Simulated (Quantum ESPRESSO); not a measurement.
A user runs Quantum ESPRESSO on BaSnO3 (Pm-3m, 5 atoms in the cell) and asks whether the run is sound. The aim is a self-consistent single point with DFT, PBEsol, plane waves, GBRV 1.5 ultrasoft (PBESOL) pseudopotentials.

Cell that was meant: a = 4.1257 Å, b = 4.1257 Å, c = 4.1257 Å, α = 90.00°, β = 90.00°, γ = 90.00°.

Part of the input:

```fortran
   ecutrho = 200,
   occupations = 'smearing',
   smearing = 'fermi-dirac',
   degauss = 0.02,
/
&electrons
   conv_thr = 1.0d-10,
```

The program printed (abridged):

```
     G-vector sticks info
     --------------------
     sticks:   dense  smooth     PW     G-vecs:    dense   smooth      PW
   [... lines left out ...]
        k(    2) = (   0.0000000   0.0000000   0.2500000), wk =   0.1875000
        k(    3) = (   0.0000000   0.0000000  -0.5000000), wk =   0.0937500
   [... 7 lines left out ...]

     Dense  grid:    22647 G-vectors     FFT dimensions: (  36,  36,  36)

     Smooth grid:    16279 G-vectors     FFT dimensions: (  32,  32,  32)

     Initial potential from superposition of free atoms

     starting charge      40.9861, renormalised to      42.0000

     negative rho (up, down):  9.905E-02 0.000E+00
     Self-consistent Calculation

     iteration #  1     ecut=    40.00 Ry     beta= 0.70

     negative rho (up, down):  9.144E-02 0.000E+00

     total energy              =    -325.66608808 Ry
     estimated scf accuracy    <       1.02848636 Ry

     iteration #  2     ecut=    40.00 Ry     beta= 0.70

     negative rho (up, down):  8.975E-02 0.000E+00

     total energy              =    -325.90791947 Ry
     estimated scf accuracy    <       1.29087108 Ry

     iteration #  3     ecut=    40.00 Ry     beta= 0.70

     negative rho (up, down):  8.912E-02 0.000E+00

     total energy              =    -326.15733380 Ry
     estimated scf accuracy    <       0.00850409 Ry

   [... 7 blocks of this kind left out ...]

     iteration # 11     ecut=    40.00 Ry     beta= 0.70

     negative rho (up, down):  8.908E-02 0.000E+00

     total energy              =    -326.16277120 Ry
     estimated scf accuracy    <          2.7E-10 Ry

     iteration # 12     ecut=    40.00 Ry     beta= 0.70

     negative rho (up, down):  8.908E-02 0.000E+00
     End of self-consistent calculation

     the Fermi energy is    11.1315 ev

!    total energy              =    -326.16277120 Ry
     estimated scf accuracy    <          2.0E-11 Ry
     smearing contrib. (-TS)   =      -0.00309311 Ry
     internal energy E=F+TS    =    -326.15967808 Ry

     convergence has been achieved in  12 iterations

     negative rho (up, down):  8.908E-02 0.000E+00

     Forces acting on atoms (cartesian axes, Ry/au):

     atom    1 type  1   force =     0.00000000    0.00000000    0.00000000
   [... zero for the other atoms too ...]

     Total force =     0.000000     Total SCF correction =     0.000000

     negative rho (up, down):  8.908E-02 0.000E+00
          total   stress  (Ry/bohr**3)                   (kbar)     P=        9.72
   0.00006607   0.00000000   0.00000000            9.72        0.00        0.00
   0.00000000   0.00006607   0.00000000            0.00        9.72        0.00
   0.00000000   0.00000000   0.00006607            0.00        0.00        9.72

   JOB DONE.
```

**Question.** Can these results be used? Check the input.

**Answer.** The run is not sound. The fault is an energy in the wrong unit. A bare number is read in the key's own unit, and eV, Ry (13.6 eV) and Ha (27.2 eV) lie far apart, so the setting ends up far from the one that was meant. To fix it, convert the value to the unit that the key expects. The run converged in 12 iterations without an error; against the sound input the free energy goes down by 3.2 meV/atom, the pressure goes from 0.37 to 0.97 GPa and no clean gap remains on the mesh (levels overlap or are partly filled), against 0.80 eV before.

The sound input it was made from differs as follows (other fixes are possible):
```diff
-   degauss = 0.02,
+   degauss = 0.00147,
```

With that input, the run converged in 12 iterations: free energy E − TS -4437.6548 eV; top of the valence band (on the code's own zero) 10.11 eV; gap on the k-point mesh 0.80 eV; pressure 0.37 GPa (DFT, PBEsol, plane waves, GBRV 1.5 ultrasoft (PBESOL) pseudopotentials).

On the sound input: the starting cell comes from a database of computed structures (which also holds hypothetical and non-ambient phases and stackings), without a prior relaxation at this level. Its lattice was rescaled by a random factor within 2.5 % of one.
